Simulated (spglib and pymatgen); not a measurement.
Space group P6₃/mmc (No. 194); a = b = 4.350 Å, c = 7.350 Å, α = β = 90.00°, γ = 120.00°

| atom | site | symmetry | x | y | z |
|---|---|---|---|---|---|
| Y | 2a | -3m. | 0.0000 | 0.0000 | 0.0000 |
| Zn | 2d | -6m2 | 0.6667 | 0.3333 | 0.2500 |
| Ga | 2c | -6m2 | 0.3333 | 0.6667 | 0.2500 |

Task: Decompose the zone-centre vibrations into irreducible representations and say which are IR or Raman active.

Result: Point group 6/mmm, 6 atoms in the primitive cell, 18 modes. Γ = 2B1g + 2E2g + 3A2u + B2u + 3E1u + E2u. Acoustic: A2u + E1u. IR active: 2A2u + 2E1u. Raman active: 2E2g. Silent: 2B1g + B2u + E2u. (Labels as in phonopy's character tables, standard setting.)

Coordinates from mp-1071737 of the Materials Project (computed, not measured). Analysis: spglib and pymatgen, 0.01 Å.
